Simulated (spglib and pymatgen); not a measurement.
**SrTiGeO5 in P2₁/c**

Space group P2₁/c (No. 14); a = 6.8962 Å, b = 9.1669 Å, c = 7.3488 Å, α = 90.00°, β = 113.96°, γ = 90.00°

| atom | site | symmetry | x | y | z |
|---|---|---|---|---|---|
| Sr | 4e | 1 | 0.2500 | 0.5784 | 0.2425 |
| Ti | 4e | 1 | 0.2533 | 0.2541 | 0.4857 |
| Ge | 4e | 1 | 0.2475 | 0.9364 | 0.2464 |
| O | 4e | 1 | 0.5594 | 0.3147 | 0.0883 |
| O | 4e | 1 | 0.3475 | 0.0422 | 0.1008 |
| O | 4e | 1 | 0.0500 | 0.8161 | 0.0843 |
| O | 4e | 1 | 0.2551 | 0.3083 | 0.2520 |
| O | 4e | 1 | 0.1535 | 0.0459 | 0.3941 |

Decompose the zone-centre vibrations into irreducible representations and say which are IR or Raman active.

Point group 2/m, 32 atoms in the primitive cell, 96 modes. Γ = 24Ag + 24Bg + 24Au + 24Bu. Acoustic: Au + 2Bu. IR active: 23Au + 22Bu. Raman active: 24Ag + 24Bg. Silent: none. (Labels as in phonopy's character tables, standard setting.)

The structure is the DFT-relaxed one (GGA, GGA+U or r2SCAN) of Materials Project entry mp-559957. Worked out with spglib and pymatgen to 0.01 Å.
